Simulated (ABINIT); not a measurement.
ABINIT 10.0.3, DFT, PBE, plane waves, JTH v2.0 PBE PAW: TaB2Mo, atoms displaced (from the phase in space group 38, mp-1217965), 4 atoms. Basis and mesh were picked for this test and aren't claimed converged.

```yaml
cell: 3.12, 4.58, 4.58 Å; 41.2, 90, 90°
distance_to_the_nearest_atom: 1.81 to 2.34 Å
task: scf
ecut: 15 Ha
pawecutdg: 30 Ha
nband: 24
k mesh (ngkpt): 6×6×6
shiftk: 0×0×0
nstep: 100
tolvrs: 1e-09
occopt: 7
tsmear: 0.002 Ha
prtwf: 0
prtden: 0
paral_kgb: 1
ranks over k-points and spins (np_spkpt): 2
ranks over bands (npband): 1
ranks over FFT planes (npfft): 1
bands a rank in one block (bandpp): 24
wfoptalg: 114
nline: 4 (default)
kptopt: 1 (default)
k-points after symmetry: 112
bands: 24
symmetry_operations: 1
```

Settings of this run: diemac = 12, iscf = 12, dielng = 1.07748, iprcel = 0; 2 ranks.

```
iteration  deltaE (Ha)     residm      nres2
---------  -----------  ---------  ---------
1           -1.338E+02  3.554E-04  2.677E+01
2            5.943E-02  1.269E-04  2.350E+01
3           -4.980E-02  4.450E-04  3.025E+01
4           -4.690E-02  4.840E-05  5.223E+01
5           -1.507E-01  7.130E-04  7.050E+01
6           -3.998E-02  1.130E-04  1.045E+02
7           -2.426E-01  4.996E-04  1.167E+02
8            1.220E-01  4.713E-05  1.310E+02
9           -2.349E-01  9.256E-04  1.328E+02
10           2.171E-01  3.441E-05  1.337E+02
11          -2.249E-01  1.000E-03  1.337E+02
12           2.260E-01  3.444E-05  1.334E+02
13          -2.246E-01  9.988E-04  1.334E+02
14           2.250E-01  3.443E-05  1.334E+02
…                    …          …          …
51          -2.248E-01  9.904E-04  1.334E+02
52           2.248E-01  3.442E-05  1.334E+02
53          -2.248E-01  9.904E-04  1.334E+02
54           2.248E-01  3.442E-05  1.334E+02
55          -2.248E-01  9.904E-04  1.334E+02
56           2.248E-01  3.442E-05  1.334E+02
57          -2.248E-01  9.904E-04  1.334E+02
58           2.248E-01  3.442E-05  1.334E+02
…                    …          …          …
93          -2.248E-01  9.904E-04  1.334E+02
94           2.248E-01  3.442E-05  1.334E+02
95          -2.248E-01  9.904E-04  1.334E+02
96           2.248E-01  3.442E-05  1.334E+02
97          -2.248E-01  9.904E-04  1.334E+02
98           2.248E-01  3.442E-05  1.334E+02
99          -2.248E-01  9.904E-04  1.334E+02
100          2.248E-01  3.442E-05  1.334E+02
```

It was not converged within nstep = 100 iterations.

**Question.** What should be changed so that self-consistency is reached?

**Answer.** One answer among several that fit: iscf = 7, npulayit = 7 (default) (12 SCF iterations), all else kept. Counts are of single runs.
